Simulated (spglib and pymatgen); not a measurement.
Given:

```yaml
crystal:
  lattice:
    - [4.81074, 0.00000, 0.00000]
    - [0.00000, 9.26908, 0.00000]
    - [0.00000, 0.00000, 14.90887]
  atoms:
    - { symbol: S, position: [0.00763, 0.31216, 0.88806] }
    - { symbol: S, position: [0.99237, 0.68784, 0.11194] }
    - { symbol: S, position: [0.99237, 0.68784, 0.88806] }
    - { symbol: S, position: [0.00763, 0.31216, 0.11194] }
    - { symbol: S, position: [0.50763, 0.18784, 0.61194] }
    - { symbol: S, position: [0.49237, 0.81216, 0.38806] }
    - { symbol: S, position: [0.49237, 0.81216, 0.61194] }
    - { symbol: S, position: [0.50763, 0.18784, 0.38806] }
    - { symbol: S, position: [0.50000, 0.50000, 0.27588] }
    - { symbol: S, position: [0.50000, 0.50000, 0.72412] }
    - { symbol: S, position: [0.00000, 0.00000, 0.22412] }
    - { symbol: S, position: [0.00000, 0.00000, 0.77588] }
    - { symbol: S, position: [0.22596, 0.73139, 0.00000] }
    - { symbol: S, position: [0.77404, 0.26861, 0.00000] }
    - { symbol: S, position: [0.72596, 0.76861, 0.50000] }
    - { symbol: S, position: [0.27404, 0.23139, 0.50000] }
    - { symbol: S, position: [0.76671, 0.86933, 0.85783] }
    - { symbol: S, position: [0.23329, 0.13067, 0.14217] }
    - { symbol: S, position: [0.23329, 0.13067, 0.85783] }
    - { symbol: S, position: [0.76671, 0.86933, 0.14217] }
    - { symbol: S, position: [0.26671, 0.63067, 0.64217] }
    - { symbol: S, position: [0.73329, 0.36933, 0.35783] }
    - { symbol: S, position: [0.73329, 0.36933, 0.64217] }
    - { symbol: S, position: [0.26671, 0.63067, 0.35783] }
```

Question: What is the symmetry of this crystal? Give space group, standard cell and sites.

Answer: Orthorhombic, point group mmm, Pearson symbol oP24; the primitive cell holds 24 atoms. Sites, in one of the equivalent choices of origin:

Space group Pnnm (No. 58); a = 4.811 Å, b = 9.269 Å, c = 14.909 Å, α = 90.00°, β = 90.00°, γ = 90.00°

| atom | site | symmetry | x | y | z |
|---|---|---|---|---|---|
| S | 8h | 1 | 0.0076 | 0.3122 | 0.1119 |
| S | 4e | ..2 | 0.0000 | 0.0000 | 0.2241 |
| S | 4g | ..m | 0.2260 | 0.7314 | 0.0000 |
| S | 8h | 1 | 0.2333 | 0.1307 | 0.1422 |

The structure is the DFT-relaxed one (GGA, GGA+U or r2SCAN) of Materials Project entry mp-558014. (spglib and pymatgen; tolerance 0.01 Å.)
